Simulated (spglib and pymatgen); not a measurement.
Space group Pnnm (No. 58); a = 8.1648 Å, b = 8.4059 Å, c = 6.0370 Å, α = 90.00°, β = 90.00°, γ = 90.00°

| atom | site | symmetry | x | y | z |
|---|---|---|---|---|---|
| Co | 4g | ..m | 0.8612 | 0.1304 | 0.0000 |
| Co | 4f | ..2 | 0.0000 | 0.5000 | 0.2451 |
| H | 4g | ..m | 0.2264 | 0.5817 | 0.0000 |
| P | 4g | ..m | 0.2485 | 0.2408 | 0.0000 |
| O | 4g | ..m | 0.1095 | 0.1130 | 0.0000 |
| O | 4g | ..m | 0.4135 | 0.1468 | 0.0000 |
| O | 8h | 1 | 0.2334 | 0.3485 | 0.2087 |
| O | 4g | ..m | 0.1153 | 0.6244 | 0.0000 |

Question: Expand the sites to the full conventional cell.

Answer: 36 atoms, in fractional coordinates:

| atom | x | y | z |
|---|---|---|---|
| Co | 0.1388 | 0.8696 | 0.0000 |
| Co | 0.3612 | 0.3696 | 0.5000 |
| Co | 0.6388 | 0.6304 | 0.5000 |
| Co | 0.8612 | 0.1304 | 0.0000 |
| Co | 0.0000 | 0.5000 | 0.2451 |
| Co | 0.0000 | 0.5000 | 0.7549 |
| Co | 0.5000 | 0.0000 | 0.2549 |
| Co | 0.5000 | 0.0000 | 0.7451 |
| H | 0.2264 | 0.5817 | 0.0000 |
| H | 0.2736 | 0.0817 | 0.5000 |
| H | 0.7264 | 0.9183 | 0.5000 |
| H | 0.7736 | 0.4183 | 0.0000 |
| P | 0.2485 | 0.2408 | 0.0000 |
| P | 0.2515 | 0.7408 | 0.5000 |
| P | 0.7485 | 0.2592 | 0.5000 |
| P | 0.7515 | 0.7592 | 0.0000 |
| O | 0.1095 | 0.1130 | 0.0000 |
| O | 0.3905 | 0.6130 | 0.5000 |
| O | 0.6095 | 0.3870 | 0.5000 |
| O | 0.8905 | 0.8870 | 0.0000 |
| O | 0.0865 | 0.6468 | 0.5000 |
| O | 0.4135 | 0.1468 | 0.0000 |
| O | 0.5865 | 0.8532 | 0.0000 |
| O | 0.9135 | 0.3532 | 0.5000 |
| O | 0.2334 | 0.3485 | 0.2087 |
| O | 0.2334 | 0.3485 | 0.7913 |
| O | 0.2666 | 0.8485 | 0.2913 |
| O | 0.2666 | 0.8485 | 0.7087 |
| O | 0.7334 | 0.1515 | 0.2913 |
| O | 0.7334 | 0.1515 | 0.7087 |
| O | 0.7666 | 0.6515 | 0.2087 |
| O | 0.7666 | 0.6515 | 0.7913 |
| O | 0.1153 | 0.6244 | 0.0000 |
| O | 0.3847 | 0.1244 | 0.5000 |
| O | 0.6153 | 0.8756 | 0.5000 |
| O | 0.8847 | 0.3756 | 0.0000 |

Structure: Materials Project mp-505217, relaxed with DFT. (spglib and pymatgen; tolerance 0.01 Å.)
